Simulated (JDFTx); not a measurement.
An input for a modified build of JDFTx (YGe(110), CANDLE, water, 0.5 M NaF; bohr, hartree) and the course of its log:

```
lattice \
  7.4731109324 0.0000000000 0.0000000000 \
  0.0000000000 10.9111465706 0.0000000000 \
  0.0000000000 0.0000000000 44.0306187038
coords-type Lattice
ion Ge 0.2500000000 0.7022040188 -0.1525636348 0
ion Ge 0.7500000000 0.2458063917 -0.0144031850 0
ion Ge 0.2500000000 0.9547062048 0.0144031850 0
ion Ge 0.7500000000 0.4983085777 0.1525636348 0
ion Y 0.2500000000 0.2018176298 -0.1090070870 0
ion Y 0.7500000000 0.7236308923 -0.0616872130 0
ion Y 0.2500000000 0.4768817042 0.0616872130 0
ion Y 0.7500000000 0.9986949668 0.1090070870 0
ion-species pseudo/ge_pbe_v1.4.upf
ion-species pseudo/y_pbe_v1.4.upf
elec-cutoff 20 100
elec-ex-corr gga-PBE
coulomb-interaction Slab 001
coulomb-truncation-embed 0 0 0
kpoint-folding 6 4 1
elec-smearing Fermi 0.01
elec-n-bands 66
target-mu -0.131930
electronic-scf nIterations 100 energyDiffThreshold 1e-07
fluid LinearPCM
pcm-variant CANDLE
fluid-solvent H2O
fluid-cation Na+ 0.5
fluid-anion F- 0.5
fluid-minimize nIterations 400 knormThreshold 1e-12
wavefunction read f0.wfns
elec-initial-eigenvals f0.eigenvals
elec-initial-fillings read f0.fillings
fluid-initial-state f0.fluidState
dump-name f0_u1.$VAR
dump End State Ecomponents EigStats BandEigs Forces ElecDensity IonicPositions Fillings Kpoints Dtot FluidDebug BoundCharge FluidDensity
```

```
[one cycle in 5 is shown, and the last three; fluid-solver lines are left out]
	FillingsUpdate:  mu: -0.131930000  nElectrons: 101.130629
SCF: Cycle:  0   G: -518.398771399058546   dG: +8.510e-02   |Residual|: 3.413e-02   |deigs|: 7.135e-06
	FillingsUpdate:  mu: -0.131930000  nElectrons: 100.184119
SCF: Cycle:  5   G: -518.482664326042254   dG: -2.471e-04   |Residual|: 4.073e-03   |deigs|: 9.137e-05
	FillingsUpdate:  mu: -0.131930000  nElectrons: 100.180535
SCF: Cycle: 10   G: -518.481804098162456   dG: +1.175e-04   |Residual|: 4.890e-03   |deigs|: 1.121e-04
	FillingsUpdate:  mu: -0.131930000  nElectrons: 100.317228
SCF: Cycle: 15   G: -518.482921813019743   dG: +3.489e-04   |Residual|: 4.761e-03   |deigs|: 2.296e-04
	FillingsUpdate:  mu: -0.131930000  nElectrons: 100.762473
SCF: Cycle: 20   G: -518.471302492716291   dG: -4.708e-03   |Residual|: 1.342e-02   |deigs|: 4.656e-04
	FillingsUpdate:  mu: -0.131930000  nElectrons: 100.638890
SCF: Cycle: 25   G: -518.475003201413301   dG: -2.504e-03   |Residual|: 1.123e-02   |deigs|: 2.757e-04
	FillingsUpdate:  mu: -0.131930000  nElectrons: 100.626989
SCF: Cycle: 30   G: -518.468860968236640   dG: -5.807e-03   |Residual|: 1.433e-02   |deigs|: 4.667e-04
	FillingsUpdate:  mu: -0.131930000  nElectrons: 101.034658
SCF: Cycle: 35   G: -518.453938948332279   dG: -7.951e-04   |Residual|: 2.085e-02   |deigs|: 6.451e-05
	FillingsUpdate:  mu: -0.131930000  nElectrons: 100.760373
SCF: Cycle: 40   G: -518.466090337316245   dG: -4.653e-02   |Residual|: 1.563e-02   |deigs|: 2.636e-03
	FillingsUpdate:  mu: -0.131930000  nElectrons: 100.758510
SCF: Cycle: 45   G: -518.479940817169904   dG: -3.835e-03   |Residual|: 1.086e-02   |deigs|: 4.406e-04
	FillingsUpdate:  mu: -0.131930000  nElectrons: 100.449184
SCF: Cycle: 50   G: -518.482476487163922   dG: -1.219e-02   |Residual|: 6.425e-03   |deigs|: 3.168e-03
	FillingsUpdate:  mu: -0.131930000  nElectrons: 100.919679
SCF: Cycle: 55   G: -518.457588597106110   dG: +4.956e-03   |Residual|: 1.841e-02   |deigs|: 5.832e-04
	FillingsUpdate:  mu: -0.131930000  nElectrons: 100.854841
SCF: Cycle: 60   G: -518.442531030328269   dG: +1.697e-02   |Residual|: 2.386e-02   |deigs|: 1.317e-03
	FillingsUpdate:  mu: -0.131930000  nElectrons: 100.928392
SCF: Cycle: 65   G: -518.466716837691024   dG: -1.095e-02   |Residual|: 1.581e-02   |deigs|: 7.173e-04
	FillingsUpdate:  mu: -0.131930000  nElectrons: 100.947251
SCF: Cycle: 70   G: -518.462992040396330   dG: +3.481e-03   |Residual|: 1.696e-02   |deigs|: 2.691e-04
	FillingsUpdate:  mu: -0.131930000  nElectrons: 100.576805
SCF: Cycle: 75   G: -518.474098951396172   dG: +2.327e-03   |Residual|: 1.113e-02   |deigs|: 3.005e-04
	FillingsUpdate:  mu: -0.131930000  nElectrons: 100.762435
SCF: Cycle: 80   G: -518.462050922143248   dG: -6.496e-02   |Residual|: 1.698e-02   |deigs|: 3.235e-03
	FillingsUpdate:  mu: -0.131930000  nElectrons: 100.912517
SCF: Cycle: 85   G: -518.469002505553135   dG: -5.594e-03   |Residual|: 1.522e-02   |deigs|: 4.039e-04
	FillingsUpdate:  mu: -0.131930000  nElectrons: 100.553344
SCF: Cycle: 90   G: -518.472762403065531   dG: +8.901e-03   |Residual|: 1.174e-02   |deigs|: 1.812e-03
	FillingsUpdate:  mu: -0.131930000  nElectrons: 100.949841
SCF: Cycle: 95   G: -518.465239899792778   dG: -1.190e-02   |Residual|: 1.663e-02   |deigs|: 7.485e-04
	FillingsUpdate:  mu: -0.131930000  nElectrons: 101.007266
SCF: Cycle: 97   G: -518.457637134307333   dG: -1.328e-03   |Residual|: 1.902e-02   |deigs|: 8.647e-05
	FillingsUpdate:  mu: -0.131930000  nElectrons: 101.011194
SCF: Cycle: 98   G: -518.456920268779299   dG: +7.169e-04   |Residual|: 1.923e-02   |deigs|: 4.886e-05
	FillingsUpdate:  mu: -0.131930000  nElectrons: 101.009136
SCF: Cycle: 99   G: -518.457518066276407   dG: -5.978e-04   |Residual|: 1.910e-02   |deigs|: 5.046e-05
SCF: None of the convergence criteria satisfied after 100 iterations.
IonicMinimize: Iter:   0  G: -518.457518066276407  |grad|_K:  0.000e+00
IonicMinimize: Converged (|grad|_K<1.000000e-04).
```

This run gave no converged result. The electronic loop ended without meeting its threshold, so the last energy, electron count and forces aren't results.
